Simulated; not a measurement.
## Random alloy of the polar orthorhombic (Pca2_1) HfO2-TiO2 line, x = 0.25 (96 atoms): geometry optimisation

Aim: bring random alloy of the polar orthorhombic (Pca2_1) HfO2-TiO2 line, x = 0.25 (96 atoms) to a nearby minimum of the energy and see what moves.

Program: an electronic-structure code. Level of theory: Kohn-Sham DFT, PBE, PAW (set soft_2), plane waves. Results are calculated unless marked as measured.

### 1. The starting structure

The cell holds 96 atoms: 24 Hf, 64 O and 8 Ti. Its edges and angles: a = 10.408 Å, b = 9.974 Å, c = 10.033 Å, α = 90.0°, β = 90.0°, γ = 90.0°. It derives from HfO2 (polar orthorhombic (Pca2_1) HfO2-TiO2) and TiO2, repeated 2×2×2. Polar orthorhombic (Pca2_1) HfO2-TiO2: 96 atoms, 8 of 32 Hf sites given to Ti at random, cell and internal coordinates interpolated linearly between the end members (Vegard's rule); not relaxed, displaced by a Gaussian of 0.02 Å. Lattice constants are starting values near those of PBE.

Before any run, some limits are plain. The host structure and its lattice constant were typed by rule, without a check against the phase diagram. Spin–orbit coupling is left out, which matters for the levels of the heavy elements.

### 2. Single point at the start

A single point comes first, to see the forces before anything moves.

File input.yaml:

```yaml
crystal:
  lattice:
    - [10.40825, 0.0, 0.0]
    - [0.0, 9.97375, 0.0]
    - [0.0, 0.0, 10.033]
  atoms:
    - { symbol: Hf, position: [0.01862, 0.13127, 0.12895] }
    - { symbol: Hf, position: [0.48244, 0.36924, 0.37541] }
    - { symbol: Hf, position: [0.26885, 0.36597, 0.13064] }
    - { symbol: Hf, position: [0.23402, 0.13543, 0.37589] }
    - { symbol: O, position: [0.17938, 0.03023, 0.05526] }
    - { symbol: O, position: [0.31789, 0.46865, 0.30125] }
    - { symbol: O, position: [0.43008, 0.47017, 0.05081] }
    - { symbol: O, position: [0.0722, 0.03281, 0.304] }
    - { symbol: O, position: [0.36523, 0.23063, 0.00426] }
    - { symbol: O, position: [0.1347, 0.26746, 0.25556] }
    - { symbol: O, position: [0.11217, 0.2672, 0.00313] }
    - { symbol: O, position: [0.38488, 0.23065, 0.25447] }
    - { symbol: Ti, position: [0.01335, 0.13297, 0.63331] }
    - { symbol: Hf, position: [0.48593, 0.36712, 0.87823] }
    - { symbol: Hf, position: [0.26406, 0.37089, 0.6301] }
    - { symbol: Hf, position: [0.23328, 0.13288, 0.88419] }
    - { symbol: O, position: [0.18023, 0.03224, 0.5536] }
    - { symbol: O, position: [0.31932, 0.46671, 0.8023] }
    - { symbol: O, position: [0.4296, 0.47018, 0.55467] }
    - { symbol: O, position: [0.07179, 0.03157, 0.80476] }
    - { symbol: O, position: [0.36205, 0.23451, 0.50552] }
    - { symbol: O, position: [0.13593, 0.26898, 0.75435] }
    - { symbol: O, position: [0.11567, 0.27105, 0.50886] }
    - { symbol: O, position: [0.38382, 0.2291, 0.75349] }
    - { symbol: Hf, position: [0.01581, 0.63426, 0.13063] }
    - { symbol: Ti, position: [0.48061, 0.86689, 0.38165] }
    - { symbol: Hf, position: [0.26594, 0.86903, 0.12956] }
    - { symbol: Hf, position: [0.23411, 0.63287, 0.38082] }
    - { symbol: O, position: [0.18038, 0.53124, 0.05166] }
    - { symbol: O, position: [0.32073, 0.96924, 0.30525] }
    - { symbol: O, position: [0.4323, 0.96937, 0.05225] }
    - { symbol: O, position: [0.06877, 0.53185, 0.30315] }
    - { symbol: O, position: [0.36284, 0.73209, 0.00326] }
    - { symbol: O, position: [0.13784, 0.7671, 0.25694] }
    - { symbol: O, position: [0.11428, 0.76919, 0.00232] }
    - { symbol: O, position: [0.38683, 0.73349, 0.2526] }
    - { symbol: Ti, position: [0.01499, 0.63257, 0.62726] }
    - { symbol: Ti, position: [0.48511, 0.8692, 0.87829] }
    - { symbol: Hf, position: [0.26617, 0.86487, 0.62992] }
    - { symbol: Ti, position: [0.2314, 0.63475, 0.88082] }
    - { symbol: O, position: [0.17995, 0.52945, 0.55554] }
    - { symbol: O, position: [0.32378, 0.96527, 0.80546] }
    - { symbol: O, position: [0.43313, 0.96968, 0.55061] }
    - { symbol: O, position: [0.07166, 0.53064, 0.8018] }
    - { symbol: O, position: [0.36114, 0.7331, 0.50608] }
    - { symbol: O, position: [0.1353, 0.76904, 0.75222] }
    - { symbol: O, position: [0.11504, 0.76809, 0.50413] }
    - { symbol: O, position: [0.3863, 0.73374, 0.756] }
    - { symbol: Hf, position: [0.51652, 0.13278, 0.13016] }
    - { symbol: Hf, position: [0.98569, 0.36797, 0.38136] }
    - { symbol: Hf, position: [0.7649, 0.36262, 0.13207] }
    - { symbol: Hf, position: [0.7387, 0.13339, 0.3798] }
    - { symbol: O, position: [0.67974, 0.03076, 0.05303] }
    - { symbol: O, position: [0.81784, 0.46796, 0.30101] }
    - { symbol: O, position: [0.93048, 0.46841, 0.05399] }
    - { symbol: O, position: [0.56966, 0.03298, 0.30343] }
    - { symbol: O, position: [0.86771, 0.2282, 0.00321] }
    - { symbol: O, position: [0.63823, 0.27307, 0.254] }
    - { symbol: O, position: [0.61358, 0.26755, 0.00715] }
    - { symbol: O, position: [0.88595, 0.23336, 0.25386] }
    - { symbol: Hf, position: [0.51305, 0.13313, 0.631] }
    - { symbol: Hf, position: [0.98699, 0.36728, 0.87877] }
    - { symbol: Hf, position: [0.76658, 0.36798, 0.63056] }
    - { symbol: Hf, position: [0.73436, 0.13483, 0.88074] }
    - { symbol: O, position: [0.68366, 0.03323, 0.55431] }
    - { symbol: O, position: [0.81687, 0.47021, 0.80384] }
    - { symbol: O, position: [0.93156, 0.47109, 0.5522] }
    - { symbol: O, position: [0.57158, 0.02987, 0.8069] }
    - { symbol: O, position: [0.86094, 0.22847, 0.50121] }
    - { symbol: O, position: [0.63479, 0.26576, 0.7584] }
    - { symbol: O, position: [0.61287, 0.26531, 0.50672] }
    - { symbol: O, position: [0.88537, 0.22952, 0.75625] }
    - { symbol: Hf, position: [0.5167, 0.63163, 0.13281] }
    - { symbol: Hf, position: [0.98475, 0.87074, 0.381] }
    - { symbol: Ti, position: [0.7685, 0.86772, 0.12757] }
    - { symbol: Hf, position: [0.73921, 0.63141, 0.3796] }
    - { symbol: O, position: [0.67865, 0.53059, 0.05348] }
    - { symbol: O, position: [0.82039, 0.97033, 0.30657] }
    [... 12 atom lines left out ...]
    - { symbol: O, position: [0.93161, 0.97209, 0.55451] }
    - { symbol: O, position: [0.5717, 0.52924, 0.80127] }
    - { symbol: O, position: [0.86073, 0.73447, 0.50399] }
    - { symbol: O, position: [0.63919, 0.76643, 0.75363] }
    - { symbol: O, position: [0.61368, 0.76985, 0.50462] }
    - { symbol: O, position: [0.88691, 0.73203, 0.75485] }
kpoints:
  mp_grid: { grid: [2, 2, 2] }
hamiltonian:
  xc: pbe
scf:
  occupations: { method: fermi_dirac, width: 0.025 }
output:
  forces: true
```

Launch:

```
$ dft run input.yaml --threads 9 --pin off --max-ram 76800MiB --backend cuda --events-out ev --progress --plain --runs-dir out
```

Numbers of over 12 decimals in the logs are rounded to 6 here.

Output:

```text
Engine: dft, x86_64-unknown-linux-gnu
Pseudopotentials: kind: paw
Pseudopotential: Hf, paw, valence charge 26, recommended cutoff 420 eV (normal), Hf.paw
Pseudopotential: O, paw, valence charge 6, recommended cutoff 420 eV (normal), O.paw
Pseudopotential: Ti, paw, valence charge 12, recommended cutoff 420 eV (normal), Ti.paw
[... 5 lines on functional and potentials left out ...]
device memory: the entry about to start is reckoned to put 31.2 GiB on a device that reports 70.6 GiB free
GPU FFT provider: cuFFT
GPU libraries: cuBLAS 13.8.2, cuFFT 12.4.0, cuSOLVER 12.3.4
Crystal: 96 atoms, lattice volume = 1041.519 Å³
Basis set: ecut = 420 eV, 20371 PW (Γ), exchange–correlation on 144×144×144 points (8 copies of the dense FFT grid, shifted against one another)
Bands: 648, of which v1, the nominal top of the filled ones, is band 552 counted from 1 (551 counted from 0)
Symmetry: 1 space group operations
Space group: P1 (ITA 1), of the structure as read, at distance tolerance 1.0e-4 Å
k-points: 8
[... 7 lines on functional and potentials left out ...]
Initial density: superposition of atomic densities (neutral atoms: chi_scale 0, normalization atom), corrected by the library's trained network
Initial wavefunctions: pseudopotential atomic-orbital guess
GPU buffer pool allocated for 373248 grid points (all kernels)
GPU transforms: local potential and band sums: pruned to the plane-wave sphere, on 72×72×72
Functional: x = pbe(κ = 0.804, μ = 0.219515), c = pbe(β = 0.066725)
SCF iter   1: F=—  HF=-433780.212568 eV  |F-HF|=—  |Δ(HF+E_count)|=         —  Δρ=5.17e-3  dr2=4.02e-1  ethr=1.77e-3  ⟨swp⟩=5.0  Hψ=15481  notcnv=0  defer=467
preconditioner: auto → Resta (q_TF=auto, 2.755 Å⁻¹)  ε∞=5.9  [insulator: Δε(μ)=2.289 eV  Ē_g=16.726 eV  σ=0.025 eV  W_gap=1.00  n_scr=372 (ndim 8)  ℏωp=37.1 eV  f_vac=0.035  D(μ)=0.00/eV (n_scr^D=0)  ε∞_Penn≈5.9]
SCF iter   2: F=—  HF=-433780.160959 eV  |F-HF|=—  |Δ(HF+E_count)|=   5.16e-2  Δρ=2.68e-3  dr2=5.67e-2  ethr=3.64e-5  ⟨swp⟩=2.0  Hψ=8019  notcnv=0  defer=669
SCF iter   3: F=—  HF=-433780.163895 eV  |F-HF|=—  |Δ(HF+E_count)|=   2.94e-3  Δρ=1.27e-3  dr2=2.08e-2  ethr=5.14e-6  ⟨swp⟩=3.1  Hψ=7244  notcnv=0  defer=605
automatic band count: iteration 3 solves 640 bands in place of 648: the levels show a gap, and the empty bands left out lie too high to hold charge; the band table lists the bands solved (type scf.n_extra_bands for more)
SCF iter   4: F=—  HF=-433780.160968 eV  |F-HF|=—  |Δ(HF+E_count)|=   2.93e-3  Δρ=5.88e-4  dr2=4.49e-3  ethr=1.88e-6  ⟨swp⟩=3.2  Hψ=8831  notcnv=0  defer=605
SCF iter   5: F=—  HF=-433780.156278 eV  |F-HF|=—  |Δ(HF+E_count)|=   4.69e-3  Δρ=2.76e-4  dr2=8.38e-4  ethr=4.07e-7  ⟨swp⟩=2.6  Hψ=8827  notcnv=0  defer=605
SCF iter   6: F=—  HF=-433780.156268 eV  |F-HF|=—  |Δ(HF+E_count)|=   1.01e-5  Δρ=1.20e-4  dr2=1.42e-4  ethr=7.59e-8  ⟨swp⟩=2.0  Hψ=8897  notcnv=0  defer=605
SCF iter   7: F=—  HF=-433780.165081 eV  |F-HF|=—  |Δ(HF+E_count)|=   8.81e-3  Δρ=4.47e-5  dr2=2.10e-5  ethr=1.28e-8  ⟨swp⟩=2.0  Hψ=9083  notcnv=0  defer=605
SCF iter   8: F=—  HF=-433780.164465 eV  |F-HF|=—  |Δ(HF+E_count)|=   6.16e-4  Δρ=2.03e-5  dr2=4.40e-6  ethr=1.90e-9  ⟨swp⟩=2.0  Hψ=8695  notcnv=0  defer=605
SCF iter   9: F=—  HF=-433780.164467 eV  |F-HF|=—  |Δ(HF+E_count)|=   2.00e-6  Δρ=1.40e-5  dr2=2.29e-6  ethr=3.98e-10  ⟨swp⟩=2.0  Hψ=8927  notcnv=0  defer=605
SCF iter  10: F=—  HF=-433780.164467 eV  |F-HF|=—  |Δ(HF+E_count)|=   1.03e-7  Δρ=4.82e-6  dr2=2.82e-7  ethr=2.07e-10  ⟨swp⟩=2.0  Hψ=8727  notcnv=0  defer=605
SCF iter  11: F=-433780.164467 eV  HF=-433780.164467 eV  |F-HF|=9.31e-10  |Δ(HF+E_count)|=   6.16e-8  Δρ=1.96e-6  dr2=4.12e-8  ethr=9.06e-12  ⟨swp⟩=4.0  Hψ=15218  notcnv=0
SCF 1 converged in 11 iterations: F = -433780.164467 eV  dr2 = 4.12e-8
  greatest PAW one-centre occupation: 0.999 electrons in one spin orbital (limit 2), on the Ti atom at site 25 (counted from 0), in its partial waves of l = 0
SCF converged after 11 iterations
Free energy (F): -433780.164467 eV
Harris-Foulkes:  -433780.164467 eV  (|F-HF|=9.31e-10)
Internal energy: -433780.164467 eV  (E = F + TS)
E sigma→0 (E₀):  -433780.164467 eV
Fermi energy:    14.916318 eV
--- Per-component energies (eV) ---
  E_band       = -906.791932
  E_kinetic    = 23536.641488
  E_local      = -162156.878126  (includes V_loc(G=0)·N_el)
  E_nonlocal   = -26726.161877
  E_hartree    = 73652.389171
  E_xc         = -12726.778777
  E_vxc        = -13423.364261  (∫ρ·V_xc dr)
  E_paw        = -184740.351407  (= ΣΔE_a)
  E_vpaw       = 30558.054898  (= ΣTr[D̂ρ^β])
  E_aug_tail   = 0.159283  (compensation charges beyond the density's cutoff)
  E_ewald      = -144619.184222
  E_smearing   = -0.000000  (= −TS)
  E_closure    = 0.000000  (closes the sum)
  Σ components = -433780.164467   (vs F -433780.164467, Δ=0.00e0)
--- Forces (eV/Å), atoms counted from 1 ---
  atom   1  Hf    -1.06586552     0.48268962    -0.05848385
  atom   2  Hf     0.66885223    -0.93772869     1.41085798
  atom   3  Hf    -0.42652173     0.52558074    -1.12139949
  atom   4  Hf     0.40502728    -0.24125044     1.60647595
  atom   5  O     -0.03761455     0.49685782     0.04339311
  atom   6  O      0.08337573    -0.03954011     0.26294423
  atom   7  O     -0.19074447    -0.58672808     0.38456464
  atom   8  O     -0.31320313    -0.18837211    -0.16839127
  atom   9  O     -0.04764590     0.06119174     0.33028061
  atom  10  O     -0.03122649     0.50034934    -0.34257787
  atom  11  O      0.75431395    -0.07191429     0.55920359
  atom  12  O     -0.10937726     0.08676499    -0.11627594
  atom  13  Ti     0.70092834    -0.58264793    -0.50928491
  atom  14  Hf    -0.40723546     0.14756431    -0.21013848
[...]
atom  95  O     -1.71793397    -0.22900182     0.00092137
  atom  96  O      1.53585249    -0.00897594    -0.11246510
  max |Σ_I F_I| component: 8.14e-5 eV/Å
```

It took 5.1 s on 1 × NVIDIA H100 80GB HBM3 with 9 threads of AMD EPYC 7R13 (Zen 3), shared host; peak memory 1.4 GiB; 17 s of CPU time.

That memory is the host's; the program planned up to 31.2 GiB on the GPU.

Numbers from this run:

| Item | Value |
| --- | --- |
| free energy | -433780.1645 eV |
| free energy per atom | -4518.5434 eV/atom |
| SCF cycles | 11 |
| r.m.s. force component | 0.7019 eV/Å |
| longest force | 2.345 eV/Å |
| Fermi energy | 14.92 eV |

The r.m.s. force component of 0.70 eV/Å sets the starting point.

Neighbours are counted within 2.82 Å (O-Hf), 2.68 Å (O-Ti).

Length of the force by element and coordination:

```tsv
element	coordination	atoms	mean length of the force (eV/Å)	spread	least	most
Hf	all	24	1.05	0.481	0.253	1.82
O	all	64	1.14	0.582	0.182	2.35
O	3	32	1.20	0.640	0.222	2.32
O	4	32	1.07	0.508	0.182	2.35
Ti	all	8	0.810	0.253	0.406	1.12
```

(Part 1 of 4 ends here.)

[Logs are printed without paths, hosts, clocks, repeated set-up lines and the standing remarks that a program may print on its own settings, such as how far it seeks lower states.]

[Hosts, paths, dates, database ids (printed as entryN), source tags and the programs' standing remarks are cut or masked in the printed files.]
